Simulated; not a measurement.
Cartesian coordinates (Å):
```xyz
11

N     -1.2973     0.5800     1.0519
C     -0.7396    -0.3002     0.0324
N      0.6570    -0.5508     0.3120
C      1.6674    -0.0510    -0.4463
O      1.5339     0.5470    -1.4946
H     -2.3102     0.5749     0.9991
H     -0.9926     1.5347     0.8892
H     -1.2932    -1.2432     0.0654
H     -0.7712     0.0883    -0.9904
H      0.8859    -0.9121     1.2264
H      2.6597    -0.2676    -0.0028
```
Charge 0, spin multiplicity 1.

Computed with frozen-core CCSD(T)/cc-pVTZ // r2SCAN-D4/def2-TZVP.

```json
{
  "HF energy": "-263.09217 Ha",
  "MP2 correlation energy": "-0.98585 Ha"
}
```

### Question
Estimate the CCSD correlation energy, the (T) correction, the total energy and the T1 diagnostic.

### Answer

| Property | Value |
|---|---|
| CCSD correlation energy | -1.00972 Ha |
| (T) correction | -0.04270 Ha |
| CCSD(T) total energy | -264.14459 Ha |
| T1 diagnostic | 0.014 |
